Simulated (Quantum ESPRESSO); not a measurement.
Input and output of a self-consistent single point for CdTe (F-43m, 2 atoms in the cell) (Quantum ESPRESSO)

Computed with revPBE, GBRV 1.5 ultrasoft (PBE) pseudopotentials (plane waves; Quantum ESPRESSO).

Input:

```fortran
&CONTROL
 calculation = 'scf',
 prefix = 'pwscf',
 outdir = './work',
 pseudo_dir = './',
 tprnfor = .true.,
 tstress = .true.,
/
&SYSTEM
 ibrav = 0,
 nat = 2,
 ntyp = 2,
 ecutwfc = 40,
 ecutrho = 200,
 occupations = 'smearing',
 smearing = 'fermi-dirac',
 degauss = 0.0036749,
 input_dft = 'revpbe',
/
&ELECTRONS
 conv_thr = 1.0e-11,
 mixing_beta = 0.5,
/
ATOMIC_SPECIES
Cd   112.4140  cd_pbe_v1.uspp.F.UPF
Te   127.6000  te_pbe_v1.uspp.F.UPF
ATOMIC_POSITIONS {crystal}
Cd    0.000000000    0.000000000    0.000000000
Te    0.250000000    0.250000000    0.250000000
K_POINTS {automatic}
6 6 6  0 0 0
CELL_PARAMETERS {angstrom}
   0.000000000     3.282115000     3.282115000
   3.282115000     0.000000000     3.282115000
   3.282115000     3.282115000     0.000000000
```

The program printed (abridged):

```
     Message from routine setup:
     using ibrav=0 with symmetry is DISCOURAGED, use correct ibrav instead
     G-vector sticks info
     --------------------
     sticks:   dense  smooth     PW     G-vecs:    dense   smooth      PW
     Sum        1069     847    253                22899    16361    2733

     bravais-lattice index     =            0
     lattice parameter (alat)  =       8.7714  a.u.
     unit-cell volume          =     477.1863 (a.u.)^3
     number of atoms/cell      =            2
     number of atomic types    =            2
     number of electrons       =        18.00
     number of Kohn-Sham states=           13
     kinetic-energy cutoff     =      40.0000  Ry
     charge density cutoff     =     200.0000  Ry
     scf convergence threshold =      1.0E-11
     mixing beta               =       0.5000
     number of iterations used =            8  plain     mixing
     Exchange-correlation= REVPBE
                           (   1   4   4   4   0   0   0)

     crystal axes: (cart. coord. in units of alat)
               a(1) = (   0.000000   0.707107   0.707107 )
               a(2) = (   0.707107   0.000000   0.707107 )
               a(3) = (   0.707107   0.707107   0.000000 )

     reciprocal axes: (cart. coord. in units 2 pi/alat)
               b(1) = ( -0.707107  0.707107  0.707107 )
               b(2) = (  0.707107 -0.707107  0.707107 )
               b(3) = (  0.707107  0.707107 -0.707107 )

     ./cd_pbe_v1.uspp.F.UPF
     Pseudo is Ultrasoft + core correction, Zval = 12.0
     Using radial grid of  889 points,  6 beta functions with:
     Q(r) pseudized with  6 coefficients,  rinner =    1.000   1.000   1.000
                                                       1.000   1.000

     ./te_pbe_v1.uspp.F.UPF
     Pseudo is Ultrasoft + core correction, Zval =  6.0
     Using radial grid of  891 points,  5 beta functions with:
     Q(r) pseudized with  6 coefficients,  rinner =    1.800   1.800   1.800
                                                       1.800   1.800

     atomic species   valence    mass     pseudopotential
     Cd               12.00   112.41400     Cd( 1.00)
     Te                6.00   127.60000     Te( 1.00)

     24 Sym. Ops. (no inversion) found

   Cartesian axes

     site n.     atom                  positions (alat units)
         1        Cd     tau(   1) = (   0.0000000   0.0000000   0.0000000  )
         2        Te     tau(   2) = (   0.3535534   0.3535534   0.3535534  )

     number of k points=    16  Fermi-Dirac smearing, width (Ry)=  0.0037
                       cart. coord. in units 2pi/alat
        k(    1) = (   0.0000000   0.0000000   0.0000000), wk =   0.0092593
        k(    2) = (   0.1178511   0.1178511  -0.1178511), wk =   0.0740741
        k(    3) = (   0.2357023   0.2357023  -0.2357023), wk =   0.0740741
   [... 13 lines left out ...]

     Dense  grid:    22899 G-vectors     FFT dimensions: (  40,  40,  40)

     Smooth grid:    16361 G-vectors     FFT dimensions: (  36,  36,  36)

     Initial potential from superposition of free atoms

     starting charge      17.4997, renormalised to      18.0000

     negative rho (up, down):  2.509E-02 0.000E+00

     Self-consistent Calculation

     iteration #  1     ecut=    40.00 Ry     beta= 0.50
     Davidson diagonalization with overlap
     ethr =  1.00E-02,  avg # of iterations =  3.4

     Threshold (ethr) on eigenvalues was too large:
     Diagonalizing with lowered threshold

     Davidson diagonalization with overlap
     ethr =  4.30E-04,  avg # of iterations =  1.8

     negative rho (up, down):  2.449E-02 0.000E+00

     total energy              =    -141.34295396 Ry
     estimated scf accuracy    <       0.07565809 Ry

     iteration #  2     ecut=    40.00 Ry     beta= 0.50
     Davidson diagonalization with overlap
     ethr =  4.20E-04,  avg # of iterations =  2.0

     negative rho (up, down):  2.480E-02 0.000E+00

     total energy              =    -141.36479289 Ry
     estimated scf accuracy    <       0.00591493 Ry

     iteration #  3     ecut=    40.00 Ry     beta= 0.50
     Davidson diagonalization with overlap
     ethr =  3.29E-05,  avg # of iterations =  2.8

     negative rho (up, down):  2.504E-02 0.000E+00

     total energy              =    -141.36554758 Ry
     estimated scf accuracy    <       0.00082669 Ry

   [... 7 blocks of this kind left out ...]

     iteration # 11     ecut=    40.00 Ry     beta= 0.50
     Davidson diagonalization with overlap
     ethr =  7.45E-13,  avg # of iterations =  4.5

     negative rho (up, down):  2.510E-02 0.000E+00

     total energy              =    -141.36569379 Ry
     estimated scf accuracy    <          2.1E-11 Ry

     iteration # 12     ecut=    40.00 Ry     beta= 0.50
     Davidson diagonalization with overlap
     ethr =  1.15E-13,  avg # of iterations =  2.4

     negative rho (up, down):  2.510E-02 0.000E+00

     End of self-consistent calculation

          k = 0.0000 0.0000 0.0000 (  2085 PWs)   bands (ev):

    -6.1683  -3.3432  -3.3432  -3.3432  -3.1108  -3.1108   4.7935   4.7935
     4.7935   5.5437   9.4288   9.4288   9.4288

          k = 0.1179 0.1179-0.1179 (  2022 PWs)   bands (ev):

    -6.0778  -3.3262  -3.3262  -3.2622  -3.1110  -3.1110   3.1346   4.5830
     4.5830   6.6185   9.5655   9.7591   9.7591

   [... 14 blocks of this kind left out ...]

     the Fermi energy is     5.1981 ev

!    total energy              =    -141.36569379 Ry
     estimated scf accuracy    <          6.2E-12 Ry
     smearing contrib. (-TS)   =      -0.00000059 Ry
     internal energy E=F+TS    =    -141.36569320 Ry

     The total energy is F=E-TS. E is the sum of the following terms:
     one-electron contribution =     -47.99452012 Ry
     hartree contribution      =      36.39865998 Ry
     xc contribution           =     -53.93069378 Ry
     ewald contribution        =     -75.83913928 Ry

     convergence has been achieved in  12 iterations

     negative rho (up, down):  2.510E-02 0.000E+00

     Forces acting on atoms (cartesian axes, Ry/au):

     atom    1 type  1   force =     0.00000000    0.00000000   -0.00000000
     atom    2 type  2   force =    -0.00000000   -0.00000000    0.00000000

     Total force =     0.000000     Total SCF correction =     0.000000

     negative rho (up, down):  2.510E-02 0.000E+00
          total   stress  (Ry/bohr**3)                   (kbar)     P=       20.91
   0.00014213   0.00000000   0.00000000           20.91        0.00        0.00
   0.00000000   0.00014213   0.00000000            0.00       20.91        0.00
   0.00000000   0.00000000   0.00014213            0.00        0.00       20.91

   JOB DONE.
```

The run converged in 12 iterations.

The starting cell comes from a database of computed structures (which also holds hypothetical and non-ambient phases and stackings), without a prior relaxation at this level.
